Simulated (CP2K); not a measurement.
**How a calculation on ZnCu (Pm-3m, 2 atoms in the cell) responds to its settings**

```yaml
crystal:
  lattice:
    - [2.90040, 0.00000, 0.00000]
    - [0.00000, 2.90040, 0.00000]
    - [0.00000, 0.00000, 2.90040]
  atoms:
    - { symbol: Zn, position: [0.50000, 0.50000, 0.50000] }
    - { symbol: Cu, position: [0.00000, 0.00000, 0.00000] }
```

Base run A: PBE, GPW, DZVP-MOLOPT-SR-GTH basis, GTH-PBE potentials (GTH_POTENTIALS) (CP2K), self-consistent single point.

Its settings: CUTOFF = 600 Ry; REL_CUTOFF = 40 Ry; SMEAR/METHOD = MARZARI_VANDERBILT; SIGMA = 0.1 eV; KPOINTS/SCHEME = MONKHORST-PACK 7 7 7; XC_FUNCTIONAL = PBE; Zn/BASIS_SET = DZVP-MOLOPT-SR-GTH; Zn/POTENTIAL = GTH-PBE-q12; Cu/BASIS_SET = DZVP-MOLOPT-SR-GTH; Cu/POTENTIAL = GTH-PBE-q11; METHOD = GPW; EPS_DEFAULT = 1e-10; NGRIDS = 5; SCF_GUESS = ATOMIC; EPS_SCF = 1e-06; MAX_SCF = 100; ADDED_MOS = 5; MIXING/METHOD = BROYDEN_MIXING; MIXING/ALPHA = 0.2; MIXING/NBUFFER = 12.

The starting cell comes from a database of computed structures (which also holds hypothetical and non-ambient phases and stackings), without a prior relaxation at this level. Its lattice was rescaled by a random factor within 2.5 % of one. Spin polarisation is off. Values carry the incompleteness of an atom-centred basis. In the base run, with a pressure of about 11 GPa the cell is away from its equilibrium volume at this level.

ΔF is the free energy per atom less that of run A. 

Run A gave: pressure (GPa) 10.70; k-points 172; rough core time (s) 100.

Runs:
- B: KPOINTS/SCHEME, GAMMA_CENTERED = MONKHORST-PACK 5 5 5, default
- C: KPOINTS/SCHEME, GAMMA_CENTERED = MACDONALD 5 5 5 0.1 0.1 0.1, default
- D: KPOINTS/SCHEME, GAMMA_CENTERED = MONKHORST-PACK 6 6 6, T
- E: KPOINTS/SCHEME, GAMMA_CENTERED = MONKHORST-PACK 6 6 6, default
- F: KPOINTS/SCHEME, GAMMA_CENTERED = MONKHORST-PACK 8 8 8, T
- G: KPOINTS/SCHEME, GAMMA_CENTERED = MONKHORST-PACK 8 8 8, default
- H: KPOINTS/SCHEME, GAMMA_CENTERED = MACDONALD 9 9 9 0.05555555556 0.05555555556 0.05555555556, default
- I: KPOINTS/SCHEME, GAMMA_CENTERED = MACDONALD 7 7 7 0 0 0.07142857143, default

Q: What does run F change against A?

A: The free energy goes up by 5.6 meV/atom and the pressure goes from 10.70 to 11.19 GPa.

```json
[
 {"run": "A", "ΔF (meV/atom)": "0.00", "pressure (GPa)": "10.70", "k-points": "172", "rough core time (s)": "100"},
 {"run": "B", "ΔF (meV/atom)": "6.9", "pressure (GPa)": "11.60", "k-points": "63", "rough core time (s)": "70"},
 {"run": "C", "ΔF (meV/atom)": "43.4", "pressure (GPa)": "11.89", "k-points": "63", "rough core time (s)": "70"},
 {"run": "D", "ΔF (meV/atom)": "54.5", "pressure (GPa)": "11.30", "k-points": "112", "rough core time (s)": "80"},
 {"run": "E", "ΔF (meV/atom)": "-25.3", "pressure (GPa)": "10.61", "k-points": "108", "rough core time (s)": "70"},
 {"run": "F", "ΔF (meV/atom)": "5.6", "pressure (GPa)": "11.19", "k-points": "260", "rough core time (s)": "100"},
 {"run": "G", "ΔF (meV/atom)": "18.9", "pressure (GPa)": "10.90", "k-points": "256", "rough core time (s)": "200"},
 {"run": "H", "ΔF (meV/atom)": "7.9", "pressure (GPa)": "10.91", "k-points": "729", "rough core time (s)": "500"},
 {"run": "I", "ΔF (meV/atom)": "9.2", "pressure (GPa)": "10.59", "k-points": "343", "rough core time (s)": "200"}
]
```
